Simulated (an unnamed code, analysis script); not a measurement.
# Stoner picture of MnAu4

Aim: the energy of MnAu4 as its total moment is fixed at a series of values, and its answer to a field.

Program: the unnamed code. Level of theory: PBEsol, PAW set soft_1 (files made for PBE). Results are calculated unless marked as measured.

### 1. The starting structure

Symmetry: I4/m, No. 87, tetragonal system. The conventional cell has a = 6.531 Å, b = 6.531 Å, c = 4.002 Å, α = 90.00°, β = 90.00°, γ = 90.00°. Nearest to Mn lie 12 Au at 2.86 to 2.93 Å. Nearest to Au lie 9 Au at 2.85 to 2.98 Å and 3 Mn at 2.86 to 2.93 Å. Farther neighbours are not listed.

As a file:

```cif
data_structure
_symmetry_space_group_name_H-M 'P 1'
_symmetry_Int_Tables_number 1
_cell_length_a 5.0327
_cell_length_b 5.0327
_cell_length_c 5.0327
_cell_angle_alpha 99.096
_cell_angle_beta 99.096
_cell_angle_gamma 133.142
_cell_volume 85.34
loop_
_atom_site_label
_atom_site_type_symbol
_atom_site_fract_x
_atom_site_fract_y
_atom_site_fract_z
_atom_site_occupancy
Mn1 Mn 0.00000 0.00000 0.00000 1
Au2 Au 0.60154 0.79539 0.39693 1
Au3 Au 0.79539 0.39846 0.19384 1
Au4 Au 0.20461 0.60154 0.80616 1
Au5 Au 0.39846 0.20461 0.60307 1
```

The cell comes from the Materials Project, a database of computed structures, and the real compound, where it exists, may take another one.

### 2. Two spin channels first

The work starts on two spin channels, which tell the size of the moments.

File input.yaml:

```yaml
crystal:
  lattice:
    - [-3.2652766479, 3.2652766479, 2.0010586799]
    - [3.2652766479, -3.2652766479, 2.0010586799]
    - [3.2652766479, 3.2652766479, -2.0010586799]
  atoms:
    - { symbol: Mn, position: [0.0, 0.0, 0.0], spin: 3.5 }
    - { symbol: Au, position: [0.60154496, 0.79538826, 0.39693323] }
    - { symbol: Au, position: [0.79538826, 0.39845504, 0.1938433] }
    - { symbol: Au, position: [0.20461174, 0.60154496, 0.8061567] }
    - { symbol: Au, position: [0.39845504, 0.20461174, 0.60306677] }
magnetization:
  spin_polarized: true
kpoints:
  mp_grid: { grid: [10, 10, 10] }
hamiltonian:
  xc: pbesol
  pseudopotentials: { kind: paw, paw: { folder: soft_1 }, xc_functional: pbe }
scf:
  occupations: { method: fermi_dirac, width: 0.05 }
  max_iter: 120
  convergence: { dr2_threshold: 1.0e-08 }
  lower_state_search: "off"
output:
  write_density: true
  write_potential: true
  elf: true
  volumetric_format: npy
```

On the command line:

```console
$ dft run input.yaml --threads 1 --pin off --max-ram 2560MiB --backend cpu --events-out ev --progress --plain --runs-dir out
```

Numbers of over 12 decimals in the logs are rounded to 6 here.

Log:

```text
Engine: dft, x86_64-unknown-linux-gnu
Pseudopotentials: kind: paw
Pseudopotential: Mn, paw, valence charge 15, recommended cutoff 420 eV (normal), soft_1/Mn.paw
Pseudopotential: Au, paw, valence charge 19, recommended cutoff 420 eV (normal), soft_1/Au.paw
Functional definition: PBEsol
  exchange = pbesol_x
  correlation = pbesol_c
Crystal: 5 atoms, lattice volume = 85.341 Å³
Basis set: ecut = 420 eV, 1671 PW (Γ)
Bands: 57, of which v1, the nominal top of the filled ones, is band 46 counted from 1 (45 counted from 0)
Symmetry: 8 space group operations
Space group: I4/m (ITA 87), of the structure as read, at distance tolerance 4.4e-5 Å
Magnetic group: BNS 87.75 (UNI 735), of the structure as read, at distance tolerance 4.4e-5 Å
k-points: 144 of 1000
Non-local potential: Mn, projectors of the file, l = 0: 3, l = 1: 2, l = 2: 3, l = 3: 1
Non-local potential: Au, projectors of the file, l = 0: 3, l = 1: 2, l = 2: 2, l = 3: 1
PAW form: soft (Blöchl's): semilocal exchange-correlation on the pseudo side does not see the compensation charge
PAW frozen core: Mn, regenerated for the run's functional, and the local potential with it (the file was generated under x = pbe(κ = 0.804, μ = 0.219515), c = pbe(β = 0.066725))
PAW frozen core: Au, regenerated for the run's functional, and the local potential with it (the file was generated under x = pbe(κ = 0.804, μ = 0.219515), c = pbe(β = 0.066725))
PAW one-centre angular grid: Mn, 590 points (default); XC on 64 Gauss nodes
PAW one-centre angular grid: Au, 590 points (default); XC on 64 Gauss nodes
Initial density: superposition of atomic densities (chi_scale 0.1, normalization cell, long waves kept (reshape's long-wave potential 0.01 eV rms))
Starting moments: Σ|m| = 3.5 μB on 1 of 5 sites
Initial wavefunctions: pseudopotential atomic-orbital guess
Functional: x = pbesol(κ = 0.804, μ = 0.123457), c = pbesol(β = 0.046)
SCF iter   1: F=—  HF=-55931.443483 eV  |F-HF|=—  |Δ(HF+E_count)|=         —  Δρ=3.59e-1 (↑1.44e-1 ↓3.59e-1)  dr2=2.93e2  dr2_m=1.19e1  M=0.155 μB ∫|m|=0.305 μB  β_m=0.30  ethr=3.10e-3  ⟨swp⟩=5.4  Hψ=51977  notcnv=0  defer=107
preconditioner: auto → Kerker (q_TF=auto, 2.758 Å⁻¹)  [metal: Δε(μ)=0.002 eV  Ē_g=9.027 eV  σ=0.050 eV  W_gap=0.01  n_scr=36 (ndim 8)  ℏωp=28.7 eV  f_vac=0.000  D(μ)=6.49/eV (n_scr^D=70)]
spin=Collinear: Kerker preconditioning applied to the charge; magnetization (m = ρ↑ − ρ↓) channel mixes plain (no charge-response kernel on spin).
SCF iter   2: F=—  HF=-55909.545462 eV  |F-HF|=—  |Δ(HF+E_count)|=    2.19e1  Δρ=1.17e-1 (↑1.17e-1 ↓8.79e-2)  dr2=2.41e1  dr2_m=2.19e-1  M=3.463 μB ∫|m|=3.609 μB  β_m=0.30  ethr=3.10e-3  ⟨swp⟩=4.0  Hψ=38788  notcnv=0  defer=877
SCF iter   3: F=—  HF=-55905.124367 eV  |F-HF|=—  |Δ(HF+E_count)|=    4.42e0  Δρ=4.20e-2 (↑2.42e-2 ↓4.20e-2)  dr2=3.40e0  dr2_m=2.59e-1  M=3.767 μB ∫|m|=3.996 μB  β_m=0.30  ethr=3.10e-3  ⟨swp⟩=3.0  Hψ=34551  notcnv=0  defer=1133
SCF iter   4: F=—  HF=-55904.450545 eV  |F-HF|=—  |Δ(HF+E_count)|=   6.74e-1  Δρ=4.08e-2 (↑4.08e-2 ↓9.90e-3)  dr2=2.72e0  dr2_m=3.24e-1  M=3.731 μB ∫|m|=3.981 μB  β_m=0.30  ethr=3.10e-3  ⟨swp⟩=2.4  Hψ=34060  notcnv=0  defer=901
SCF iter   5: F=—  HF=-55904.847899 eV  |F-HF|=—  |Δ(HF+E_count)|=   3.97e-1  Δρ=5.23e-2 (↑2.66e-2 ↓5.23e-2)  dr2=5.33e0  dr2_m=1.67e-1  M=3.973 μB ∫|m|=4.189 μB  β_m=0.30  ethr=2.99e-3  ⟨swp⟩=3.0  Hψ=31615  notcnv=0  defer=881
SCF iter   6: F=—  HF=-55904.350092 eV  |F-HF|=—  |Δ(HF+E_count)|=   4.98e-1  Δρ=3.26e-2 (↑9.89e-3 ↓3.26e-2)  dr2=7.80e-1  dr2_m=3.23e-1  M=4.090 μB ∫|m|=4.346 μB  β_m=0.30  ethr=2.99e-3  ⟨swp⟩=2.0  Hψ=21917  notcnv=0  defer=1173
Mixer restart at iter 6: flushing history
spin-set hold released at iteration 6 (the charge has settled, or the pull on large starting moments outlasts its swing): the magnetisation degrees of freedom join the quasi-Newton model from the next iteration; the mixer history was flushed
SCF iter   7: F=—  HF=-55904.296917 eV  |F-HF|=—  |Δ(HF+E_count)|=   5.32e-2  Δρ=1.77e-2 (↑1.71e-2 ↓1.77e-2)  dr2=4.15e-2  dr2_m=2.30e-1  M=4.086 μB ∫|m|=4.371 μB  β_m=0.49  ethr=8.57e-4  ⟨swp⟩=2.1  Hψ=19427  notcnv=0  defer=1180
SCF iter   8: F=—  HF=-55904.324193 eV  |F-HF|=—  |Δ(HF+E_count)|=   2.73e-2  Δρ=1.17e-2 (↑5.45e-3 ↓1.17e-2)  dr2=6.73e-2  dr2_m=5.58e-2  M=4.128 μB ∫|m|=4.432 μB  β_m=0.61  ethr=4.56e-5  ⟨swp⟩=2.1  Hψ=28039  notcnv=0  defer=1129
SCF iter   9: F=—  HF=-55904.329798 eV  |F-HF|=—  |Δ(HF+E_count)|=   5.61e-3  Δρ=1.40e-3 (↑1.40e-3 ↓1.05e-3)  dr2=3.39e-3  dr2_m=4.47e-5  M=4.141 μB ∫|m|=4.475 μB  β_m=0.73  ethr=4.56e-5  ⟨swp⟩=2.0  Hψ=20454  notcnv=0  defer=1130
SCF iter  10: F=—  HF=-55904.329528 eV  |F-HF|=—  |Δ(HF+E_count)|=   2.70e-4  Δρ=5.19e-4 (↑5.19e-4 ↓1.80e-4)  dr2=1.95e-4  dr2_m=4.72e-5  M=4.143 μB ∫|m|=4.477 μB  β_m=0.86  ethr=3.72e-6  ⟨swp⟩=1.6  Hψ=18086  notcnv=0  defer=1099
SCF iter  11: F=—  HF=-55904.329518 eV  |F-HF|=—  |Δ(HF+E_count)|=   9.80e-6  Δρ=1.50e-4 (↑1.24e-4 ↓1.50e-4)  dr2=8.62e-5  dr2_m=4.74e-7  M=4.145 μB ∫|m|=4.481 μB  β_m=0.93  ethr=2.14e-7  ⟨swp⟩=2.0  Hψ=27163  notcnv=0  defer=1099
SCF iter  12: F=—  HF=-55904.329513 eV  |F-HF|=—  |Δ(HF+E_count)|=   5.61e-6  Δρ=1.21e-4 (↑1.21e-4 ↓4.20e-5)  dr2=2.91e-5  dr2_m=1.46e-6  M=4.145 μB ∫|m|=4.481 μB  β_m=0.87  ethr=9.47e-8  ⟨swp⟩=1.0  Hψ=15315  notcnv=0  defer=1099
SCF iter  13: F=—  HF=-55904.329500 eV  |F-HF|=—  |Δ(HF+E_count)|=   1.25e-5  Δρ=1.83e-5 (↑1.83e-5 ↓7.38e-6)  dr2=4.52e-7  dr2_m=9.61e-8  M=4.145 μB ∫|m|=4.481 μB  β_m=0.90  ethr=3.19e-8  ⟨swp⟩=1.8  Hψ=16071  notcnv=0  defer=1099
SCF iter  14: F=—  HF=-55904.329501 eV  |F-HF|=—  |Δ(HF+E_count)|=   1.07e-6  Δρ=5.57e-6 (↑5.57e-6 ↓2.60e-6)  dr2=1.06e-8  dr2_m=1.23e-8  M=4.144 μB ∫|m|=4.481 μB  β_m=0.93  ethr=4.97e-10  ⟨swp⟩=1.9  Hψ=18570  notcnv=0  defer=1099
SCF iter  15: F=-55904.329501 eV  HF=-55904.329501 eV  |F-HF|=2.33e-10  |Δ(HF+E_count)|=   3.03e-9  Δρ=4.90e-7 (↑2.63e-7 ↓4.90e-7)  dr2=4.84e-10  dr2_m=2.82e-11  M=4.144 μB ∫|m|=4.481 μB  ethr=1.10e-11  ⟨swp⟩=9.2  Hψ=52217  notcnv=0
SCF 1 converged in 15 iterations: F = -55904.329501 eV  dr2 = 4.84e-10
  greatest PAW one-centre occupation: 1.000 electrons in one spin orbital (limit 2), on the Au atom at site 4 (counted from 0), in its partial waves of l = 0
SCF converged after 15 iterations
Magnetization: 4.1444 μB (47.5722 up, 43.4278 down)
Absolute magnetization: 4.4857 μB (∫|ρ↑−ρ↓|, with the PAW one-centre terms)
Spin contamination: 0.2745 ħ² per cell (⟨S²⟩ above its minimum at these occupations)
Per-site moments (μB) at R_I (Å): [(4.004273, 1.178713), (0.026592, 1.175107), (0.026592, 1.175107), (0.026592, 1.175107), (0.026592, 1.175107)]
Free energy (F): -55904.329501 eV
Harris-Foulkes:  -55904.329501 eV  (|F-HF|=2.33e-10)
Internal energy: -55904.316605 eV  (E = F + TS)
E sigma→0 (E₀):  -55904.323053 eV
Entropy (-TS):   -0.012896 eV (-2.579 meV/atom)
Fermi energy:    18.768399 eV
--- Per-component energies (eV) ---
  E_band       = -1160.895528
  E_kinetic    = 2620.923274
  E_local      = -9161.580594  (includes V_loc(G=0)·N_el)
  E_nonlocal   = 869.211604
  E_hartree    = 3817.295385
  E_xc         = -962.053940
  E_vxc        = -1179.694242  (∫ρ·V_xc dr)
  E_paw        = -39660.996269  (= ΣΔE_a)
  E_vpaw       = -1944.354208  (= ΣTr[D̂ρ^β])
  E_aug_tail   = 0.006624  (compensation charges beyond the density's cutoff)
  E_ewald      = -13428.530447
  E_core_change = 1.407759  (= ΣΔE_core)
  E_smearing   = -0.012896  (= −TS)
  E_closure    = 0.000000  (closes the sum)
  Σ components = -55904.329501   (vs F -55904.329501, Δ=0.00e0)
--- Band table (eV; the first three rows and the last of 288) ---
  k-point 0 ↑: bands = [... 42 lower, 16.6087, 16.6796, 17.0478, 17.0478, 19.8495, 20.4072, 20.4072, 21.1089, ... 7 higher]
  k-point 1 ↑: bands = [... 42 lower, 16.5147, 16.6099, 17.0881, 17.1468, 19.0560, 20.3381, 20.4861, 22.0490, ... 7 higher]
  k-point 2 ↑: bands = [... 42 lower, 16.5129, 16.6118, 17.1634, 17.2532, 18.0949, 20.1885, 20.6188, 23.4155, ... 7 higher]
  k-point 143 ↓: bands = [... 42 lower, 17.0335, 17.0335, 20.1823, 20.2453, 20.2453, 20.2562, 20.3889, 20.5043, ... 7 higher]
```

Wall time 3.9 min (1 thread of Intel Xeon at 2.50GHz (Skylake/Cascade Lake), shared host); peak memory 1 GiB.

In the SCF lines HF is the Harris–Foulkes energy and dr2 the Hartree energy of the density residual, in eV; the loop may stop once dr2 is under the threshold and the program's other checks hold. Hψ counts applications of the Hamiltonian.

Spin moment in the atom's sphere by atom:

```
atom  spin moment in the atom's sphere (μB)
 Mn1                                   4.00
 Au2                                   0.03
 Au3                                   0.03
 Au4                                   0.03
 Au5                                   0.03
```

Tables count atoms from 1; parts of the log count from 0.

The run ends ferromagnetic, with a net moment of 4.14 μB a cell. With one Mn atom carrying the moment, parallel order of its images is forced by the cell, not found.

Spin density in the ab plane of the conventional cell at fractional z = 0.000, with atoms of Mn and Au within 0.2 Å of it.

Ten even steps from '0' (0.0 e/Å³) to '9' (6.7 e/Å³), each cell a mean:
```
720000000000000015
100000000000000001
000000000000000000
000000000000000000
000000000000000000
000000000000000000
000000000000000000
000000000000000000
000000000000000000
000000000000000000
000000000000000000
000000000000000000
000000000000000000
000000000000000000
000000000000000000
000000000000000000
310000000000000002
930000000000000017
```
Columns run along a (6.5 Å), rows up along b (6.5 Å), edges of the conventional cell, whose origin can differ from the input's. Atoms in or near the plane, at fractional coordinates: Mn at (0.00, 0.00), Au at (0.80, 0.40), Au at (0.40, 0.20), Au at (0.60, 0.80), Au at (0.20, 0.60).

Valence density in the ab plane of the conventional cell at fractional z = 0.000, with atoms of Mn and Au within 0.2 Å of it. It is the smooth field of the valence electrons, not physical close to the nuclei.

Ten steps, logarithmic in the rise over the least value, from '0' (0 e/Å³) to '9' (24 e/Å³), each cell a mean:
```
973000000122100158
541000001455420025
110000013678631001
001110013788741000
013442113677631000
135775211355420000
147886310122110000
147886310001112110
125665200001245421
012332100001477752
000111111002588862
000012333112578752
000014666311356531
000025887521122210
000026887520000000
320024676310000013
752012343100000147
973000111100000159
```
Columns run along a (6.5 Å), rows up along b (6.5 Å), edges of the conventional cell, whose origin can differ from the input's. Atoms in or near the plane, at fractional coordinates: Mn at (0.00, 0.00), Au at (0.80, 0.40), Au at (0.40, 0.20), Au at (0.60, 0.80), Au at (0.20, 0.60).

ELF in the ab plane of the conventional cell at fractional z = 0.000, with atoms of Mn and Au within 0.2 Å of it. It is the smooth field of the valence electrons, not physical close to the nuclei.

Ten even steps from '_' (0.13) to '@' (0.77), each cell a mean:
```
%%++..__________....::::::..____--##
==::____________::==++++==--..__..--
______..______..--++####++==::..____
__..::::....__..--**@@@@**==::..____
..::--====::....--++####++--..______
..--++****==::....--++++--::..______
..==**%%%%++--....::::::....________
..==**%%%%++--..............::::..__
..--++****==::..______..::======--..
....::----::....____..::==**##**==::
____..................::++##@@##++::
________..::------....::==**%%**++::
________..==++**++--....--==++++--..
______..::++##@@##==::....::----::..
______..--++##@@##==::____........__
::____..::==****++--..____________..
**==..__::::====--::..__________::++
@@**::__............____________==%%
```
Columns run along a (6.5 Å), rows up along b (6.5 Å), edges of the conventional cell, whose origin can differ from the input's. Atoms in or near the plane, at fractional coordinates: Mn at (0.00, 0.00), Au at (0.80, 0.40), Au at (0.40, 0.20), Au at (0.60, 0.80), Au at (0.20, 0.60).

### 3. Mesh refined

Levels at the Fermi energy are partly filled, so moments and energy differences can hang on the k-mesh, and the state is solved again on a denser one.

input.yaml, the sections that differ from step 2:

```yaml
crystal:
  lattice:
    - [-3.2652766479, 3.2652766479, 2.0010586799]
    - [3.2652766479, -3.2652766479, 2.0010586799]
    - [3.2652766479, 3.2652766479, -2.0010586799]
  atoms:
    - { symbol: Mn, position: [0.0, 0.0, 0.0], spin: 4.0 }
    - { symbol: Au, position: [0.60154496, 0.79538826, 0.39693323] }
    - { symbol: Au, position: [0.79538826, 0.39845504, 0.1938433] }
    - { symbol: Au, position: [0.20461174, 0.60154496, 0.8061567] }
    - { symbol: Au, position: [0.39845504, 0.20461174, 0.60306677] }
kpoints:
  mp_grid: { grid: [11, 11, 11] }
basis:
  ecutwfc: 420.0
checkpoint:
  read: start
  write: ck
  compress: false
  write_wavefunctions: false
  write_every: 100000
# magnetization, hamiltonian, scf: as in step 2
# output: removed
```

On the command line:

```console
$ dft run input.yaml --threads 2 --pin off --max-ram 5120MiB --backend cpu --events-out ev --progress --plain --runs-dir out
```

Log:

```text
[...]
Absolute magnetization: 4.4833 μB (∫|ρ↑−ρ↓|, with the PAW one-centre terms)
[...]
Per-site moments (μB) at R_I (Å): [(4.000575, 1.178713), (0.025790, 1.175107), (0.025790, 1.175107), (0.025790, 1.175107), (0.025790, 1.175107)]
Free energy (F): -55904.328630 eV
[...]
Internal energy: -55904.315658 eV  (E = F + TS)
E sigma→0 (E₀):  -55904.322144 eV
Entropy (-TS):   -0.012972 eV (-2.594 meV/atom)
Fermi energy:    18.755122 eV
[...]
[key lines of the parts left out:]
SCF converged after 7 iterations
Magnetization: 4.1344 μB (47.5672 up, 43.4328 down)
```

The job ended after 79 s (2 threads; peak memory 1.2 GiB; 2 min of CPU time).

Spin moment in the atom's sphere by atom:

```
atom  spin moment in the atom's sphere (μB)
 Mn1                                   4.00
 Au2                                   0.03
 Au3                                   0.03
 Au4                                   0.03
 Au5                                   0.03
```

The run ends ferromagnetic, with a net moment of 4.13 μB a cell, against 4.14 μB on the first mesh.

### 4. Without spin

The state without spin is the zero of E(M).

input.yaml, the sections that differ from step 3:

```yaml
crystal:
  lattice:
    - [-3.2652766479, 3.2652766479, 2.0010586799]
    - [3.2652766479, -3.2652766479, 2.0010586799]
    - [3.2652766479, 3.2652766479, -2.0010586799]
  atoms:
    - { symbol: Mn, position: [0.0, 0.0, 0.0] }
    - { symbol: Au, position: [0.60154496, 0.79538826, 0.39693323] }
    - { symbol: Au, position: [0.79538826, 0.39845504, 0.1938433] }
    - { symbol: Au, position: [0.20461174, 0.60154496, 0.8061567] }
    - { symbol: Au, position: [0.39845504, 0.20461174, 0.60306677] }
scf:
  occupations: { method: fermi_dirac, width: 0.05 }
  max_iter: 120
  convergence: { dr2_threshold: 1.0e-08 }
# kpoints, hamiltonian, basis: as in step 3
# magnetization: removed
# checkpoint: removed
```

On the command line:

```console
$ dft run input.yaml --threads 1 --pin off --max-ram 2560MiB --backend cpu --events-out ev --progress --plain --runs-dir out
```

Log:

```text
[...]
Crystal: 5 atoms, lattice volume = 85.341 Å³
Basis set: ecut = 420 eV, 1671 PW (Γ)
Bands: 52, of which v1, the nominal top of the filled ones, is band 46 counted from 1 (45 counted from 0)
Symmetry: 8 space group operations
[...]
k-points: 186 of 1331
[...]
SCF iter   1: F=—  HF=-55943.509837 eV  |F-HF|=—  |Δ(HF+E_count)|=         —  Δρ=5.23e-1  dr2=3.32e2  ethr=3.10e-3  ⟨swp⟩=4.7  Hψ=28742  notcnv=0
[...]
SCF iter  14: F=-55902.220431 eV  HF=-55902.220431 eV  |F-HF|=1.08e-9  |Δ(HF+E_count)|=   1.96e-9  Δρ=1.48e-6  dr2=1.84e-9  ethr=1.10e-11  ⟨swp⟩=5.0  Hψ=25270  notcnv=0
SCF 1 converged in 14 iterations: F = -55902.220431 eV  dr2 = 1.84e-9
[...]
SCF converged after 14 iterations
Free energy (F): -55902.220431 eV
[...]
Internal energy: -55902.115539 eV  (E = F + TS)
E sigma→0 (E₀):  -55902.167985 eV
Entropy (-TS):   -0.104892 eV (-20.978 meV/atom)
Fermi energy:    18.582153 eV
[...]
```

Elapsed: 1.9 min, on 1 thread; peak memory 0.77 GiB.

The free collinear run lies 2108 meV below it.

### 5. Without spin, levels printed

Changes to input.yaml since step 4:

```diff
@@ -22 +22,3 @@
   ecutwfc: 420.0
+output:
+  eigenvalues: true
```

Log:

```text
[...]
Crystal: 5 atoms, lattice volume = 85.341 Å³
Basis set: ecut = 420 eV, 1671 PW (Γ)
Bands: 55, of which v1, the nominal top of the filled ones, is band 46 counted from 1 (45 counted from 0)
Symmetry: 8 space group operations
[...]
k-points: 186 of 1331
[...]
--- Band table (eV; the first three rows and the last of 186) ---
  k-point 0: bands = [... 42 lower, 18.0321, 18.3510, 18.5855, 18.5855, 20.3944, 20.3944, 20.6803, 21.3767, ... 5 higher]
  k-point 1: bands = [... 42 lower, 17.9972, 18.3463, 18.5778, 18.6094, 19.6616, 20.3853, 20.9095, 22.0899, ... 5 higher]
  k-point 2: bands = [... 42 lower, 17.9062, 18.3399, 18.5531, 18.6645, 19.0330, 20.3387, 20.9356, 23.3008, ... 5 higher]
  k-point 185: bands = [... 42 lower, 16.8832, 17.1278, 18.6398, 18.6567, 18.7133, 18.8340, 18.9503, 20.2565, ... 5 higher]
[key lines of the parts left out:]
SCF converged after 14 iterations
Free energy (F): -55902.220431 eV
Fermi energy:    18.582146 eV
```

It took 2 min on 1 thread; peak memory 0.79 GiB.

(Part 1 of 2 ends here.)

[Logs and program files are shortened in this print: banners, set-up blocks, solver, clock and traceback lines can be left out without a mark of their own.]

[Logs are printed without paths, hosts, clocks, repeated set-up lines and the standing remarks that a program may print on its own settings, such as how far it seeks lower states.]

[Hosts, paths, dates, database ids (printed as entryN), source tags and the programs' standing remarks are cut or masked in the printed files.]
